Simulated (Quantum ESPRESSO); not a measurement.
Field gradients of K$_{2}$LiLuCl$_{6}$ from the PAW reconstruction of the field gradient on a scalar-relativistic PBE ground state (a modified build of Quantum ESPRESSO, JTH datasets). The input of pw.x:

```
&CONTROL
  calculation = 'scf'
  prefix = 'x'
  pseudo_dir = './pseudo'
  outdir = './out'
  tprnfor = .true.
/
&SYSTEM
  ibrav = 0
  nat = 10
  ntyp = 4
  ecutwfc = 50
  ecutrho = 200
  occupations = 'fixed'
  nbnd = 48
/
&ELECTRONS
  conv_thr = 1e-11
/
ATOMIC_SPECIES
K 39.098 K.GGA_PBE-JTH.UPF
Li 6.940 Li.GGA_PBE-JTH.UPF
Lu 174.967 Lu.GGA_PBE-JTH.UPF
Cl 35.450 Cl.GGA_PBE-JTH.UPF
CELL_PARAMETERS angstrom
   -0.000000000000     5.191703000000     5.037494000000
    5.191703000000    -0.000000000000     5.037494000000
    5.191703000000     5.191703000000     0.000000000000
ATOMIC_POSITIONS crystal
K      0.750000000000     0.750000000000     0.750000000000
K      0.250000000000     0.250000000000     0.250000000000
Li     0.500000000000     0.500000000000     0.500000000000
Lu     0.000000000000    -0.000000000000    -0.000000000000
Cl     0.749706491200     0.250293508800     0.250293508800
Cl     0.250293508800     0.749706491200     0.749706491200
Cl     0.250293508800     0.749706491200     0.250293508800
Cl     0.749706491200     0.250293508800     0.749706491200
Cl     0.256152814000     0.256152814000     0.743847186000
Cl     0.743847186000     0.743847186000     0.256152814000
K_POINTS automatic
4 4 4 0 0 0
```
The cell was made here from a computed Materials Project entry: strained by -2 % along the cube axis and by +1 % across it, atoms relaxed (PBE without dispersion, pw.x of Quantum ESPRESSO, symmetry kept). The parent is K2LiLuCl6 in Fm-3m; whether this form has been observed was not checked. Stability against distortions was not tested. The run has no spin polarisation.

Vzz is the sum of three terms, each taken along its main axis: the smooth valence density, the ions (nucleus and frozen core) with the augmentation charges of all other spheres, and the all-electron minus smooth density in the atom's own sphere. The split hangs on the datasets.  Cores are frozen. Against all-electron runs on small test molecules, this scheme's |Vzz| missed by −3 to −9 % on Cl. Lu had no test against all-electron runs. Spin–orbit coupling is left out, a limit on Lu.

```
site                    smooth valence density  ions and other spheres  own sphere  Vzz (a.u.)
----------------------  ----------------------  ----------------------  ----------  ----------
Lu (atom 4)                             -0.006                   0.006           …           …
Cl1 (atoms 5, 6, 7, 8)                  -0.174                   0.205           …           …
Cl2 (atoms 9, 10)                       -0.185                   0.216           …           …
```

Problem. Complete the blanks.

Solution. 
- Lu (atom 4), own sphere: -0.138
- Lu (atom 4), Vzz (a.u.): -0.138
- Cl1 (atoms 5, 6, 7, 8), own sphere: 0.490
- Cl1 (atoms 5, 6, 7, 8), Vzz (a.u.): 0.522
- Cl2 (atoms 9, 10), own sphere: 0.511
- Cl2 (atoms 9, 10), Vzz (a.u.): 0.542
